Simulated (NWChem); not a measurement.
```tsv
	SMILES	formula	geometry optimised at
A	C[S][Mg][F]	CH3FMgS	PBE0/def2-SVP
B	F[Si](Cl)(Cl)[SeH]	SiHSeCl2F	B3LYP/6-31G* (spherical d)
C	C[O][SnH]([F])[F]	CH4F2OSn	PBE0/def2-SVP
D	[OH2]->[AgH]	AgH3O	PBE-D3(BJ)/def2-SVP
```

Q: Rank by dipole moment, lowest first, as NWChem gives it at CAM-B3LYP/def2-SVP; def2 core potentials past Kr. Flexible species stand in one conformer each, which need not be the lowest.

A: B (1.31 D), A (1.73 D), C (2.00 D), D (6.14 D)
